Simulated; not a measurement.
Input (wB97X/def2-TZVPD):

Input for the program:
```yaml
crystal:
  periodic: [false, false, false]
  atoms:
    - {symbol: Zn, position_ang: [-0.00119144, 0.02643681, -0.01894923]}
    - {symbol: F, position_ang: [0.66784104, 1.28324622, -1.04492430]}
    - {symbol: N, position_ang: [-0.54678419, -1.33182992, 1.05925181]}
    - {symbol: H, position_ang: [-1.18670939, -1.98475590, 0.62343225]}
    - {symbol: H, position_ang: [-0.96062740, -1.03475511, 1.93460067]}
basis:
  gaussian:
    orbitals: def2-TZVPD
hamiltonian:
  xc: {name: wB97X}
total_charge: -1
magnetization: {spin_polarized: true, initial_magnetization: 1}
```

End of the output:

```
integrals: 0.09 GiB planned
1000 factors; their error is unknown
integrals: 0.12 GiB planned
244 factors; integrals over basis functions are off by at most 2.7e-5 eV
mean field: 1.03 GiB planned
mean field evaluation 1: about -52659.0514 eV, gradient 3.1e1 eV
mean field evaluation 2: about -52657.3003 eV, gradient 4.9e1 eV
mean field evaluation 4: about -52661.8442 eV, gradient 2.2e0 eV
mean field evaluation 8: about -52661.8742 eV, gradient 2.2e-1 eV
mean field evaluation 16: about -52661.9338 eV, gradient 5.9e-3 eV
mean field evaluation 32: about -52661.9338 eV, gradient 6.5e-5 eV
mean field -52661.93379593 eV, -1935.2903714595 hartree, gradient 1.5e-5 eV, S^2 0.752441; 5 other end points of the search recorded, 0 dependent functions left out
reference -52661.93379758 eV, -1935.2903715203 hartree; 25, 24 occupied and 121, 122 virtual orbitals, 1000 factors
Total energy: -52661.93379758 eV, -1935.2903715203 hartree
```

This state (charge -1, doublet) is run at the relaxed geometry of the species with charge 0 and multiplicity 1.
